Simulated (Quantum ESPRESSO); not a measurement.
A zone-centre phonon calculation of FeAl (Pm-3m, 2 atoms in the cell) with Quantum ESPRESSO.

Method: LDA (PZ), GBRV 1.5 ultrasoft (LDA) pseudopotentials (plane waves; Quantum ESPRESSO).

```
CELL_PARAMETERS angstrom
      2.91873     0.00000     0.00000
      0.00000     2.91873     0.00000
      0.00000     0.00000     2.91873
ATOMIC_POSITIONS crystal
  Al 0.50000 0.50000 0.50000
  Fe 0.00000 0.00000 0.00000
```

Reference input (self-consistent single point, DFT, LDA (PZ), plane waves, GBRV 1.5 ultrasoft (LDA) pseudopotentials): ecutwfc = 50 Ry; ecutrho = 400 Ry; occupations = smearing; smearing = fd; degauss = 0.0073499 Ry; potentials = {Al: al_lda_v1.uspp.F.UPF, Fe: fe_lda_v1.5.uspp.F.UPF}; K_POINTS = automatic 11 11 11 0 0 0; conv_thr = 1e-10 Ry; mixing_beta = 0.5. This run's input differs from it in these lines:

```diff
@@ -31,3 +31,3 @@
 K_POINTS automatic
-11 11 11  0 0 0
+21 21 21  0 0 0
```

Step 2 (ph.x):

```fortran
phonons at the zone centre
&inputph
  prefix = 'scf',
  outdir = './tmp',
  tr2_ph = 1.0d-14,
  fildyn = 'dyn.G',
/
0.0 0.0 0.0
```

Step 3 (dynmat.x):

```fortran
&input
  fildyn = 'dyn.G',
  asr = 'crystal',
/
```

Output (repeated stretches shortened):

Output of step 1:

```
     Self-consistent Calculation

     iteration #  1     ecut=    50.00 Ry     beta= 0.50

---- Real-time Memory Report at c_bands before calling an iterative solver
           117 MiB given to the printing process from OS
            84 MiB allocation reported by mallinfo(arena+hblkhd)
------------------

     total energy              =    -255.01963376 Ry
     estimated scf accuracy    <       3.60423782 Ry

     iteration #  2     ecut=    50.00 Ry     beta= 0.50

---- Real-time Memory Report at c_bands before calling an iterative solver
           199 MiB given to the printing process from OS
   [... lines left out ...]

---- Real-time Memory Report at c_bands before calling an iterative solver
           202 MiB given to the printing process from OS
           108 MiB allocation reported by mallinfo(arena+hblkhd)
------------------

     total energy              =    -257.00351547 Ry
     estimated scf accuracy    <          5.8E-10 Ry

     iteration # 16     ecut=    50.00 Ry     beta= 0.50

---- Real-time Memory Report at c_bands before calling an iterative solver
           202 MiB given to the printing process from OS
           108 MiB allocation reported by mallinfo(arena+hblkhd)
------------------
     End of self-consistent calculation

     the Fermi energy is    12.7455 ev

!    total energy              =    -257.00351547 Ry
     estimated scf accuracy    <          8.8E-11 Ry
     smearing contrib. (-TS)   =      -0.00708201 Ry
     internal energy E=F+TS    =    -256.99643346 Ry

     convergence has been achieved in  16 iterations

     Forces acting on atoms (cartesian axes, Ry/au):

     atom    1 type  1   force =     0.00000000    0.00000000    0.00000000
     atom    2 type  2   force =     0.00000000    0.00000000    0.00000000

     Total force =     0.000000     Total SCF correction =     0.000000

          total   stress  (Ry/bohr**3)                   (kbar)     P=     -180.16
  -0.00122468   0.00000000   0.00000000         -180.16        0.00        0.00
   0.00000000  -0.00122468   0.00000000            0.00     -180.16        0.00
   0.00000000   0.00000000  -0.00122468            0.00        0.00     -180.16

   JOB DONE.
```

Output of step 2:

```
     Reading xml data from directory:

     ./tmp/scf.save/

     G-vector sticks info
     --------------------
     sticks:   dense  smooth     PW     G-vecs:    dense   smooth      PW
     Sum         973     489    149                22743     8121    1419

     Reading collected, re-writing distributed wavefunctions in ./tmp/

     Number and degeneracy of irreps per q-point
       N         xq(1)         xq(2)         xq(3)   N irreps
       1   0.000000000   0.000000000   0.000000000       2
        3   3

     Calculation of q =    0.0000000   0.0000000   0.0000000

     phonons at the zone centre

     bravais-lattice index     =            1
     lattice parameter (alat)  =       5.5156  a.u.
     unit-cell volume          =     167.7947 (a.u.)^3
   [... lines left out ...]
     Using radial grid of  861 points,  6 beta functions with:
     Q(r) pseudized with  8 coefficients,  rinner =    1.000   1.000   1.000
                                                       1.000   1.000

     Mode symmetry, O_h (m-3m)  point group:

     Atomic displacements:
     There are    2 irreducible representations

     Representation     1      3 modes -  To be done

     Representation     2      3 modes -  To be done

     Alpha used in Ewald sum =   2.8000
     Representation #   1 modes #   1   2   3

     Self-consistent Calculation

      iter #   1   av.it.:  10.3
      thresh= 1.000E-02 alpha_mix =  0.700 |ddv_scf|^2 =  1.278E-05

      iter #   2   av.it.:  14.8
      thresh= 3.575E-04 alpha_mix =  0.700 |ddv_scf|^2 =  6.747E-07

   [... 3 blocks of this kind left out ...]

      iter #   6   av.it.:  15.2
      thresh= 7.643E-08 alpha_mix =  0.700 |ddv_scf|^2 =  2.991E-16
     End of self-consistent calculation

     Convergence has been achieved

     Representation #   2 modes #   4   5   6

     Self-consistent Calculation

      iter #   1   av.it.:   5.1
      thresh= 1.000E-02 alpha_mix =  0.700 |ddv_scf|^2 =  1.975E-08

      iter #   2   av.it.:  14.0
      thresh= 1.405E-05 alpha_mix =  0.700 |ddv_scf|^2 =  1.567E-09

   [... 2 blocks of this kind left out ...]

      iter #   5   av.it.:  14.9
      thresh= 4.712E-08 alpha_mix =  0.700 |ddv_scf|^2 =  1.293E-15

     End of self-consistent calculation

     Convergence has been achieved

     Number of q in the star =    1
     List of q in the star:
          1   0.000000000   0.000000000   0.000000000

     Diagonalizing the dynamical matrix

     q = (    0.000000000   0.000000000   0.000000000 )

 **************************************************************************
   [... lines left out ...]
     freq (    3) =       0.469081 [THz] =      15.646849 [cm-1]
     freq (    4) =       9.012194 [THz] =     300.614426 [cm-1]
     freq (    5) =       9.012194 [THz] =     300.614426 [cm-1]
     freq (    6) =       9.012194 [THz] =     300.614426 [cm-1]
 **************************************************************************

     Mode symmetry, O_h (m-3m)  point group:

     freq (   1-   3) =         15.6  [cm-1]   --> T_1u G_15  G_4- I
     freq (   4-   6) =        300.6  [cm-1]   --> T_1u G_15  G_4- I
   JOB DONE.
```

Output of step 3:

```
     diagonalizing the dynamical matrix ...

 q =      0.00000000     0.00000000     0.00000000
 **************************************************************************
     freq (    1) =       0.000000 [THz] =       0.000002 [cm-1]
 (  0.000000   0.000000    -0.707107   0.000000     0.000000   0.000000   )
 (  0.000000   0.000000    -0.707107   0.000000     0.000000   0.000000   )
     freq (    2) =       0.000000 [THz] =       0.000002 [cm-1]
 ( -0.707107   0.000000     0.000000   0.000000     0.000000   0.000000   )
 ( -0.707107   0.000000     0.000000   0.000000     0.000000   0.000000   )
     freq (    3) =       0.000000 [THz] =       0.000002 [cm-1]
 (  0.000000   0.000000     0.000000   0.000000    -0.707107   0.000000   )
 (  0.000000   0.000000     0.000000   0.000000    -0.707107   0.000000   )
     freq (    4) =       9.009537 [THz] =     300.525805 [cm-1]
 (  0.000000   0.000000     0.900414   0.000000     0.000000   0.000000   )
 (  0.000000   0.000000    -0.435035   0.000000     0.000000   0.000000   )
     freq (    5) =       9.009537 [THz] =     300.525805 [cm-1]
 (  0.000000   0.000000     0.000000   0.000000    -0.900414   0.000000   )
 (  0.000000   0.000000
     Polarizability (A^3 units)
     multiply by 1.000000 for Clausius-Mossotti correction
         0.000000    0.000000    0.000000
         0.000000    0.000000    0.000000
         0.000000    0.000000    0.000000

     IR activities are in (D/A)^2/amu units

# mode   [cm-1]    [THz]      IR
    1      0.00    0.0000    0.0000
    2      0.00    0.0000    0.0000
    3      0.00    0.0000    0.0000
    4    300.53    9.0095    0.0000
    5    300.53    9.0095    0.0000
    6    300.53    9.0095    0.0000

   JOB DONE.
```

The run converged in 16 iterations. 

Summary of the result:
Free energy E − TS: -3496.7110 eV
Fermi level (on the code's own zero): 12.75 eV
Pressure: -18.02 GPa
Zone-centre frequencies (cm⁻¹; negative means imaginary): 0, 0, 0, 301, 301, 301

The starting cell has typed, rounded lattice constants, without a prior relaxation at this level. Its lattice was rescaled by up to half a per cent. Spin polarisation is off. With a pressure of about -18 GPa the cell is away from its equilibrium volume at this level.
